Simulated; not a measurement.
**Several settings converged on GaSb (R3m, 2 atoms in the cell)**

```
CELL_PARAMETERS angstrom
      0.00000     3.06525     3.06525
      3.06525     0.00000     3.06525
      3.06525     3.06525     0.00000
ATOMIC_POSITIONS crystal
  Ga 0.00471 0.00471 0.00471
  Sb 0.25000 0.25000 0.25000
```

Base method: PBEsol, default PAW files made with PBE (plane waves).

Base settings: basis.ecutwfc = 30.9 Ry; kpoints.mp_grid.grid = 7 7 7; hamiltonian.xc = pbesol; hamiltonian.pseudopotentials = {kind: paw} (the program's default PAW files); scf.occupations.method = fermi_dirac; scf.occupations.width = 0.0015 Ry.

The count of work is k-points × plane waves × bands × iterations; it is no time. 

**The width of Fermi-Dirac smearing**

In this ladder: kpoints.mp_grid.grid = 12 12 12.

Narrow widths need finer meshes than wide ones, so the last steps can hold mesh noise.

| scf.occupations.width | free energy less the last step's (meV/atom) | energy extrapolated to zero width less the last step's (meV/atom) |
|---|---|---|
| 0.0735 Ry | -533.37 | 172.73 |
| 0.0367 Ry | -68.93 | 43.12 |
| 0.022 Ry | -11.91 | 9.18 |
| 0.0147 Ry | -2.87 | 2.00 |
| 0.0073 Ry | -0.29 | 0.13 |
| 0.0037 Ry | 0.00 | 0.00 |

Widest scf.occupations.width that holds the energy extrapolated to zero width within 1 meV/atom of the last step, with all finer ones: 0.0073 Ry; the step before is off by 2.0 meV/atom.

Widest scf.occupations.width that holds the free energy within 2 meV/atom of the last step, with all finer ones: 0.0073 Ry; the step before is off by 2.9 meV/atom.

**The width of Methfessel-Paxton smearing**

In this ladder: kpoints.mp_grid.grid = 12 12 12; scf.occupations.method = methfessel_paxton.

Narrow widths need finer meshes than wide ones, so the last steps can hold mesh noise.

```tsv
scf.occupations.width	free energy less the last step's (meV/atom)
0.0367 Ry	1.25
0.022 Ry	0.22
0.0147 Ry	0.08
0.0073 Ry	0.01
0.0037 Ry	0.00
```

Widest scf.occupations.width that holds the free energy within 1 meV/atom of the last step, with all finer ones: 0.022 Ry; the step before is off by 1.2 meV/atom.

**The mesh under tetrahedron occupations**

In this ladder: scf.occupations.method = tetrahedron; scf.occupations.width = default.

| kpoints.mp_grid.grid | free energy less the last step's (meV/atom) | pressure (GPa) | largest difference of a force vector from the last step's (eV/Å) | count of work / last |
|---|---|---|---|---|
| 4 4 4 | 100.41 | 0.33 | 0.038 | 0.012 |
| 5 5 5 | 38.49 | -0.15 | 0.019 | 0.019 |
| 6 6 6 | 16.52 | -0.31 | 0.010 | 0.031 |
| 7 7 7 | 7.76 | -0.37 | 0.006 | 0.043 |
| 9 9 9 | 2.09 | -0.41 | 0.003 | 0.083 |
| 11 11 11 | 0.68 | -0.42 | 0.001 | 0.14 |
| 14 14 14 | 0.15 | -0.42 | 0.000 | 0.28 |
| 17 17 17 | 0.04 | -0.43 | 0.000 | 0.48 |
| 22 22 22 | 0.00 | -0.43 | 0.000 | 1.0 |

Coarsest kpoints.mp_grid.grid that holds the forces within 0.005 eV/Å of the last step, with all finer ones: 9 9 9, at 0.083 of the last step's count of work; the step before is off by 0.006 eV/Å.

Coarsest kpoints.mp_grid.grid that holds the free energy within 1 meV/atom of the last step, with all finer ones: 11 11 11, at 0.14 of the last step's count of work; the step before is off by 2.1 meV/atom.

Coarsest kpoints.mp_grid.grid that holds the pressure within 0.1 GPa of the last step, with all finer ones: 7 7 7, at 0.043 of the last step's count of work; the step before is off by 0.11 GPa.

On the base run: the starting cell has typed, rounded lattice constants, without a prior relaxation at this level. Its lattice was rescaled by up to half a per cent. One atom was moved a little off its site on purpose. The program's pressure includes its estimate of the finite-basis (Pulay) stress. The run gives no clean gap (levels at the Fermi energy touch, overlap or are partly filled at this smearing), which alone does not show that the compound is a metal.

Keys are those of the program.
